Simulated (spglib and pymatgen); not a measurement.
**MnCd2Te3 in P3m1**

Space group P3m1 (No. 156); a = b = 4.603 Å, c = 11.187 Å, α = β = 90.00°, γ = 120.00°

```csv
atom,site,symmetry,x,y,z
Mn,1b,3m.,0.3333,0.6667,0.6641
Cd,1a,3m.,0.0000,0.0000,0.9969
Cd,1c,3m.,0.6667,0.3333,0.3376
Te,1a,3m.,0.0000,0.0000,0.2504
Te,1c,3m.,0.6667,0.3333,0.5921
Te,1b,3m.,0.3333,0.6667,0.9089
```

Q: What layers does a cut along (110) meet, and what is the surface unit cell?

A: Surface mesh 7.973 Å × 11.187 Å, angle 90.0°, area 89.19 Å². The stacking repeats (up to a lateral shift) every 2.302 Å. Layers (atoms within 0.1 Å grouped), per mesh:

```
layer  height (Å)       atoms  gap to next (Å)
-----  ----------  ----------  ---------------
1            0.00  Cd2 Mn Te3             2.30
```

The structure is the DFT-relaxed one (GGA, GGA+U or r2SCAN) of Materials Project entry mp-1221664. (spglib and pymatgen; tolerance 0.01 Å.)
